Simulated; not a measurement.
**2H-ZrBr2 monolayer in a perpendicular field**

Aim: how the 2H-ZrBr2 monolayer screens a field along its normal, and what the field does to its bands. A positive field points along +c.

Main program and level: unnamed code; plane-wave DFT, PBE-D3(BJ), built-in PAW (set soft_1); PAW set soft_1.

This is a report of a sequence of runs, with most program output left out.

### Step 1. Set-up

The cell holds 3 atoms: 2 Br and 1 Zr. Its edges and angles: a = 3.798 Å, b = 3.798 Å, c = 38.442 Å, α = 90.0°, β = 90.0°, γ = 120.0°. Vacuum lies along c.

### Step 2. Relaxation

The starting cell is a guess, so the in-plane lattice and the atoms are relaxed first, with the slab cut off from its images along the normal.

input.yaml

```yaml
crystal:
  lattice:
    - [3.7983, 0.0, 0.0]
    - [-1.89915, 3.2894242912, 0.0]
    - [0.0, 0.0, 38.441539051]
  atoms:
    - { symbol: Br, position: [0.3333333333, 0.6666666667, 0.4513346871] }
    - { symbol: Zr, position: [0.0, 0.0, 0.5] }
    - { symbol: Br, position: [0.3333333333, 0.6666666667, 0.5486653129] }
  periodic: [true, true, false]
kpoints:
  mp_grid: { grid: [12, 12, 1] }
hamiltonian:
  xc: pbe
  dispersion: d3bj
  pseudopotentials: { kind: paw, paw: { folder: soft_1 } }
scf:
  occupations: { method: fermi_dirac, width: 0.05 }
  convergence: { dr2_threshold: 1.0e-09 }
relax:
  f_tol: 0.004
  max_steps: 90
  cell: {}
output:
  write_potential: true
  write_density: true
  volumetric_format: npy
```

The run is started by

```bash
> dft run input.yaml --threads 2 --pin off --max-ram 3072MiB --backend cpu --events-out ev --progress --plain --runs-dir out
```

Wall time 48 s (2 threads of Arm Neoverse V2, shared host); peak memory 0.63 GiB; 94 s of CPU time.

The steps of the relaxation:

| step | energy less that of the first step (eV) | largest force component (eV/Å) | volume (Å³) |
| --- | --- | --- | --- |
| 1 | 0.0000 | 0.8917 | 480.30 |
| 2 | -0.3502 | 0.7038 | 435.71 |
| 3 | -0.4452 | 0.0805 | 407.03 |
| 4 | -0.4485 | 0.0227 | 413.46 |
| 5 | -0.4486 | 0.0066 | 412.37 |
| 6 | -0.4486 | 0.0017 | 412.44 |
| 7* | -0.4482 | 0.0016 | 412.44 |

Relaxation steps marked * repeat the geometry before them on a plane-wave basis chosen anew for their cell, so energy and pressure can jump there.

Forces are held to the 12 operations that the run works with; a distortion that breaks them can't arise in this run.

| cell as run | before | after | change |
| --- | --- | --- | --- |
| a (Å) | 3.798 | 3.520 | -7.3 % |
| b (Å) | 3.798 | 3.520 | -7.3 % |

The atoms that moved most (Å, along periodic axes as changes of fractional coordinates times the final cell, across vacuum about the mean position):

| atom | dx | dy | dz | length |
| --- | --- | --- | --- | --- |
| Br3 | 0.000 | 0.000 | -0.034 | 0.034 |
| Br1 | 0.000 | 0.000 | 0.034 | 0.034 |

The relaxed structure:

```cif
data_structure
_symmetry_space_group_name_H-M 'P 1'
_symmetry_Int_Tables_number 1
_cell_length_a 3.5198
_cell_length_b 3.5198
_cell_length_c 38.4415
_cell_angle_alpha 90.000
_cell_angle_beta 90.000
_cell_angle_gamma 120.000
_cell_volume 412.44
loop_
_atom_site_label
_atom_site_type_symbol
_atom_site_fract_x
_atom_site_fract_y
_atom_site_fract_z
_atom_site_occupancy
Br1 Br 0.33333 0.66667 0.45222 1
Zr2 Zr 0.00000 0.00000 0.50000 1
Br3 Br 0.33333 0.66667 0.54778 1
```

The lattice constant a goes from 3.798 to 3.520 Å.

### Step 3. Atoms held, field 0

A sawtooth potential applies the field, turning back in the middle of the vacuum. With the dipole correction the typed value is the field outside the slab. The induced dipole is small, so the SCF threshold is tight.

The cell differs from the one that the last finished run ended in (c 38.442 → 21.674 Å).

input.yaml

```yaml
crystal:
  lattice:
    - [3.5197790297, 0.0, 0.0]
    - [-1.7598895149, 3.0482180555, 0.0]
    - [0.0, 0.0, 21.6735929335]
  atoms:
    - { symbol: Br, position: [0.3333333333, 0.6666666667, 0.4152518702] }
    - { symbol: Zr, position: [0.0, 0.0, 0.5] }
    - { symbol: Br, position: [0.3333333333, 0.6666666667, 0.5847481298] }
kpoints:
  mp_grid: { grid: [12, 12, 1] }
  band_path:
    path: [[0, 0, 0], [0.5, 0, 0], [0.33333333, 0.33333333, 0], [0, 0, 0]]
    npoints: 16
hamiltonian:
  xc: pbe
  dispersion: d3bj
  pseudopotentials: { kind: paw, paw: { folder: soft_1 } }
scf:
  occupations: { method: fermi_dirac, width: 0.02585 }
  convergence: { dr2_threshold: 1.0e-10 }
efield:
  axis: 3
  dipole_correction: true
  ramp_position: 0.97
  ramp_width: 0.06
  amplitude: 0
output:
  dos: { projected: true, e_range: [-6, 5] }
  write_potential: true
  write_density: true
  volumetric_format: npy
  elf: true
```

It took 8.1 s on 2 threads; peak memory 0.42 GiB.

Numbers from this step:

```
dipole along the normal            : 1.60e-6 e·Å
gap along the path                 : 0.8132 eV
smallest direct gap along the path : 1.510 eV
ionisation energy, upper face      : 3.665 eV
electron affinity, upper face      : 2.852 eV
gap, the smaller of path and mesh  : 0.8132 eV
```

Running mean over a fixed 2.7 Å (it still follows the layers) of the planar mean; the ramp of the sawtooth is left out. The electron's electrostatic potential energy less the Fermi level by z:

z (Å), electron's electrostatic potential energy less the Fermi level (eV) and a bar from the least value:
```
      3.0        3.3 ##############################
      3.5        3.3 ##############################
      4.0        3.3 ##############################
      4.5        3.3 ##############################
      5.0        3.3 ##############################
      5.5        3.3 ##############################
      6.0        3.2 ##############################
      6.5        3.1 ##############################
      7.0        2.4 ############################
      7.5        0.4 ########################
      8.0       -2.2 ##################
      8.5       -4.0 ##############
      9.0       -5.9 ##########
      9.5       -8.7 ####
     10.0      -10.3 
     10.5       -9.6 ##
     11.0       -9.2 ##
     11.5      -10.3 
     12.0       -9.5 ##
     12.5       -6.8 ########
     13.0       -4.5 #############
     13.5       -2.9 ################
     14.0       -0.5 ######################
     14.5        1.9 ###########################
     15.0        3.0 #############################
     15.5        3.2 ##############################
     16.0        3.3 ##############################
     16.5        3.3 ##############################
     17.0        3.3 ##############################
     17.5        3.3 ##############################
     18.0        3.3 ##############################
     18.5        3.3 ##############################
```

The density of states has structure finer than the step of the table below, so its rows give means over 0.2 eV, whole bins alone (the curve runs from -6 to 1.09 eV). Peaks (eV: height): -5.97: 7.66, -5.09: 7.74, -4.26: 4.52, -1.15: 6.13, -1.07: 10.5, 0.48: 5.71.

The density of states by energy, zero at the Fermi level of the run, which the smearing sets inside the gap; means over each step:

| energy (eV) | density of states (states/eV a cell) |
| --- | --- |
| -5.8 | 1.53 |
| -5.6 | 2.91 |
| -5.4 | 3.37 |
| -5.2 | 4.61 |
| -5.0 | 6.14 |
| -4.8 | 3.85 |
| -4.6 | 3.22 |
| -4.4 | 3.86 |
| -4.2 | 3.99 |
| -4.0 | 1.34 |
| -3.8 | 0.186 |
| -3.6 | 0 |
| -3.4 | 0 |
| -3.2 | 0 |
| -3.0 | 0 |
| -2.8 | 0 |
| -2.6 | 0 |
| -2.4 | 0 |
| -2.2 | 0 |
| -2.0 | 0 |
| -1.8 | 0 |
| -1.6 | 0.0683 |
| -1.4 | 2.37 |
| -1.2 | 4.05 |
| -1.0 | 2.67 |
| -0.8 | 0.719 |
| -0.6 | 0.568 |
| -0.4 | 0.0811 |
| -0.2 | 0 |
| 0.0 | 0 |
| 0.2 | 0 |
| 0.4 | 0.836 |
| 0.6 | 2.08 |
| 0.8 | 1.55 |

Projected DOS per atom over height of the atomic layer and energy from the Fermi level. Layers: Br Zr Br from below.

Ten even steps from '0' (0.00 states/eV) to '9' (2.52 states/eV), each cell a mean:
```
040
050
000
000
000
020
080
090
000
000
000
000
000
000
000
101
616
616
818
828
515
515
```
Columns: height of the atomic layer (Å) from 9 to 12.7; rows upwards: energy from the Fermi level (eV) from -5.96 to 1.06.

The electronic bands at the labelled points (eV, zero at the Fermi level of the run, which the smearing sets inside the gap):

| point | band 10 | band 11 | band 12 | band 13 | band 14 | band 15 | band 16 | band 17 |
| --- | --- | --- | --- | --- | --- | --- | --- | --- |
| Γ | -4.09 | -3.82 | -3.82 | -1.09 | 0.75 | 0.75 | 1.40 | 1.40 |
| halfway | -4.88 | -4.46 | -4.14 | -1.26 | 0.69 | 1.35 | 1.41 | 2.04 |
| M | -5.06 | -4.96 | -4.26 | -1.51 | 1.73 | 2.06 | 2.39 | 2.60 |
| halfway | -5.39 | -5.09 | -5.05 | -0.99 | 1.81 | 1.85 | 2.40 | 2.42 |
| K | -5.85 | -5.68 | -5.14 | -0.40 | 1.54 | 1.58 | 2.11 | 2.96 |
| halfway | -5.27 | -4.51 | -4.46 | -1.15 | 0.51 | 1.57 | 1.83 | 2.11 |
| Γ | -4.09 | -3.82 | -3.82 | -1.09 | 0.75 | 0.75 | 1.40 | 1.40 |

Electrostatic potential energy in the ca plane at fractional y = 0.667, with atoms of Br within 0.2 Å of it. With pseudopotentials it is smooth inside the atoms' cores, unlike the true potential.

Ten even steps from '0' (-56 eV) to '9' (4 eV), each cell a mean:
```
99999999999999999999998877889999999999999999
99999999999999999999998877889999999999999999
99999999999999999999998888899999999999999999
99999999999999999986688888888668999999999999
99999999999999999830047999973003899999999999
99999999999999999610016999961001799999999999
99999999999999999710027999972002799999999999
99999999999999999863368999986336899999999999
99999999999999999998889888898889999999999999
```
Columns run along c (16.0 Å, from fractional 0.09 to 0.83 of the cell; values clipped at the 3rd and 97th percentile), rows up along a (3.5 Å). Atoms in or near the plane, at fractional coordinates: Br at (0.42, 0.33), Br at (0.58, 0.33).

Valence density in the ca plane at fractional y = 0.667, with atoms of Br within 0.2 Å of it. It is the smooth field of the valence electrons, not physical close to the nuclei.

Ten even steps from '0' (0.0 e/Å³) to '9' (1.1 e/Å³), each cell a mean:
```
00000000000000000001111233211110000000000000
00000000000000000000011244210000000000000000
00000000000000000012211122111221000000000000
00000000000000000246753111135764100000000000
00000000000000001499995211259999410000000000
00000000000000002691186211268119610000000000
00000000000000001595596211269559510000000000
00000000000000001379974211247997310000000000
00000000000000000123432122123432100000000000
```
Columns run along c (16.0 Å, from fractional 0.09 to 0.83 of the cell), rows up along a (3.5 Å). Atoms in or near the plane, at fractional coordinates: Br at (0.42, 0.33), Br at (0.58, 0.33).

ELF in the ca plane at fractional y = 0.667, with atoms of Br within 0.2 Å of it. It is the smooth field of the valence electrons, not physical close to the nuclei.

Values, 5 rows by 16 columns, each cell a mean:
```
0.00 0.00 0.00 0.00 0.00 0.02 0.12 0.19 0.17 0.23 0.17 0.14 0.02 0.00 0.00 0.00
0.00 0.00 0.00 0.00 0.01 0.13 0.50 0.59 0.21 0.19 0.54 0.55 0.18 0.01 0.00 0.00
0.00 0.00 0.00 0.00 0.04 0.43 0.82 0.62 0.45 0.34 0.66 0.77 0.55 0.06 0.00 0.00
0.00 0.00 0.00 0.00 0.04 0.49 0.78 0.39 0.50 0.38 0.49 0.67 0.60 0.08 0.00 0.00
0.00 0.00 0.00 0.00 0.02 0.26 0.74 0.79 0.30 0.22 0.75 0.78 0.35 0.03 0.00 0.00
```
Columns run along c (16.0 Å, from fractional 0.09 to 0.83 of the cell), rows up along a (3.5 Å). Atoms in or near the plane, at fractional coordinates: Br at (0.42, 0.33), Br at (0.58, 0.33).

The gap is 0.81 eV, with the valence edge 3.67 eV and the conduction edge 2.85 eV under the upper vacuum level.

### Step 4. Single point, field 0.1 V/Å

input.yaml: that of step 3 with these lines changed.

```diff
@@ -24,7 +24,6 @@
   dipole_correction: true
-  ramp_position: 0.97
-  ramp_width: 0.06
-  amplitude: 0
+  ramp_position: 0.9492
+  ramp_width: 0.1015
+  amplitude: 0.1
 output:
-  dos: { projected: true, e_range: [-6, 5] }
   write_potential: true
@@ -32,2 +31 @@
   volumetric_format: npy
-  elf: true
```

Run time: 7.3 s. Hardware: 2 threads; peak memory 0.39 GiB.

The dipole is 0.0322 e·Å, and the gap 0.813 eV.

### Step 5. Single point, field -0.1 V/Å

input.yaml: that of step 4 with these lines changed.

```diff
@@ -26,3 +26,3 @@
   ramp_width: 0.1015
-  amplitude: 0.1
+  amplitude: -0.1
 output:
```

Run time: 7.4 s. Hardware: 2 threads; peak memory 0.39 GiB; 15 s of CPU time.

The dipole is -0.0322 e·Å, and the gap 0.813 eV.

### Step 6. Response, atoms held

This step: plane-wave DFT, PBE-D3(BJ), built-in PAW (set soft_1); response to a field along the normal, atoms held; PAW set soft_1.

The dipoles give the slope, and the difference of two potentials shows where the field is screened.

Numbers from this step:

| Property | Result |
| --- | --- |
| equivalent conductor thickness p/(ε₀AE) | 5.428 Å |
| distance between the outer atoms | 3.674 Å |

Dipole of the cell against applied field:

| applied field (V/Å) | dipole of the cell (e·Å) |
| --- | --- |
| -0.1000 | -0.0322 |
| 0.0000 | 1.6e-6 |
| 0.1000 | 0.0322 |

Local field over the applied field, running mean. From the potentials at -0.1 and 0.1 V/Å; running mean over 2.5 Å. Table of local field over applied field by z:

| z (Å) | local field over applied field |
| --- | --- |
| 4.5 | 0.998 |
| 5.0 | 0.996 |
| 5.5 | 0.989 |
| 6.0 | 0.970 |
| 6.5 | 0.922 |
| 7.0 | 0.821 |
| 7.5 | 0.670 |
| 8.0 | 0.496 |
| 8.5 | 0.326 |
| 9.0 | 0.197 |
| 9.5 | 0.125 |
| 10.0 | 0.105 |
| 10.5 | 0.111 |
| 11.0 | 0.114 |
| 11.5 | 0.106 |
| 12.0 | 0.113 |
| 12.5 | 0.165 |
| 13.0 | 0.275 |
| 13.5 | 0.435 |
| 14.0 | 0.611 |
| 14.5 | 0.773 |
| 15.0 | 0.894 |
| 15.5 | 0.958 |
| 16.0 | 0.984 |
| 16.5 | 0.994 |
| 17.0 | 0.998 |
| 17.5 | 0.999 |

Electrons, planar mean, per unit field. Induced electron density against z:

z (Å), induced electron density (e/Å³ per V/Å) and a bar from the least value:
```
     4.05    0.00000 ###############
     4.48    0.00001 ###############
     4.77    0.00001 ###############
     5.20    0.00003 ###############
     5.49    0.00005 ###############
     5.92    0.00012 ###############
     6.21    0.00021 ################
     6.65    0.00050 #################
     6.94    0.00086 ###################
     7.37    0.00186 #######################
     7.66    0.00281 ###########################
     8.09    0.00358 ##############################
     8.38    0.00263 ##########################
     8.81    0.00113 ####################
     9.25    0.00063 ##################
     9.54   -0.00023 ##############
     9.97   -0.00100 ###########
    10.26   -0.00018 ##############
    10.69    0.00028 ################
    10.98   -0.00028 ##############
    11.41    0.00018 ################
    11.70    0.00100 ###################
    12.14    0.00023 ################
    12.43   -0.00063 ############
    12.86   -0.00113 ##########
    13.29   -0.00263 ####
    13.58   -0.00358 
    14.02   -0.00281 ###
    14.30   -0.00186 #######
    14.74   -0.00086 ###########
    15.03   -0.00050 #############
    15.46   -0.00021 ##############
    15.75   -0.00012 ###############
    16.18   -0.00005 ###############
    16.47   -0.00003 ###############
    16.91   -0.00001 ###############
    17.19   -0.00001 ###############
    17.63    0.00000 ###############
```

The smaller of the gaps on the path and on the k-mesh, counted as 0 under 0.03 eV. The gap stays at 0.813 eV for applied field from -0.1 to 0.1 V/Å.

By hand: between -0.1 and 0.1 V/Å the dipole changes by 0.06437 e·Å, a slope of 0.3219 e·Å²/V. A perfect conductor of thickness t has p = ε₀AEt, so t = 180.95 × 0.3219 / 10.729 = 5.43 Å (e/ε₀ = 180.95 V·Å, A in Å²).

The induced dipole is that of a conductor 5.43 Å thick.

### Step 7. Summary of results

```json
{
 "gap without field": "0.813 eV",
 "ionisation energy, upper face": "3.67 eV",
 "electron affinity, upper face": "2.85 eV",
 "equivalent conductor thickness, atoms held": "5.43 Å"
}
```

What this shows: The induced dipole equals that of a perfect conductor 5.43 Å thick, while the outer atoms lie 3.67 Å apart; an out-of-plane ε follows only once a thickness t is chosen, by 1 − 1/ε = 5.43 Å / t. The gap stays within 0.01 eV of 0.81 eV over the fields run, up to 0.1 V/Å in size. Semilocal functionals give gaps that are too small, and excitons are not included. Spin-orbit coupling is left out.

[Logs are printed without paths, hosts, clocks, repeated set-up lines and the standing remarks that a program may print on its own settings, such as how far it seeks lower states.]

[Hosts, paths, dates, database ids (printed as entryN), source tags and the programs' standing remarks are cut or masked in the printed files.]

[Maps of the electrostatic potential energy from the program leave out the sawtooth potential of an applied field or a dipole correction, so their vacuum need not be flat; planar profiles and work functions include it.]
